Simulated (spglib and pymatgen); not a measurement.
Space group Pnma (No. 62); a = 11.9909 Å, b = 5.5995 Å, c = 7.0372 Å, α = β = γ = 90.00°

| atom | site | symmetry | x | y | z |
|---|---|---|---|---|---|
| Nb | 4c | .m. | 0.4407 | 0.2500 | 0.3430 |
| V | 4c | .m. | 0.1539 | 0.2500 | 0.5295 |
| O | 4a | -1 | 0.0000 | 0.0000 | 0.0000 |
| O | 4c | .m. | 0.0767 | 0.2500 | 0.3235 |
| O | 8d | 1 | 0.1240 | 0.0014 | 0.6573 |
| O | 4c | .m. | 0.2948 | 0.2500 | 0.4717 |

The cell is strained by -2 % along [100]; perpendicular directions and fractional coordinates are kept.

Question: What space group results, and how do the sites split?

Answer: Orthorhombic, point group mmm (order 8, from 8), Pearson symbol oP28. Geometry alone; nothing is said of energy. Sites in one of the equivalent settings:

Space group Pnma (No. 62); a = 11.751 Å, b = 5.599 Å, c = 7.037 Å, α = β = γ = 90.00°

```json
[
 {"atom": "Nb", "site": "4c", "symmetry": ".m.", "x": "0.4407", "y": "0.2500", "z": "0.3430"},
 {"atom": "V", "site": "4c", "symmetry": ".m.", "x": "0.1539", "y": "0.2500", "z": "0.5295"},
 {"atom": "O", "site": "4a", "symmetry": "-1", "x": "0.0000", "y": "0.0000", "z": "0.0000"},
 {"atom": "O", "site": "4c", "symmetry": ".m.", "x": "0.0767", "y": "0.2500", "z": "0.3235"},
 {"atom": "O", "site": "8d", "symmetry": "1", "x": "0.1240", "y": "0.0014", "z": "0.6573"},
 {"atom": "O", "site": "4c", "symmetry": ".m.", "x": "0.2948", "y": "0.2500", "z": "0.4717"}
]
```

Coordinates from mp-753993 of the Materials Project (computed, not measured). Worked out with spglib and pymatgen to 0.01 Å.
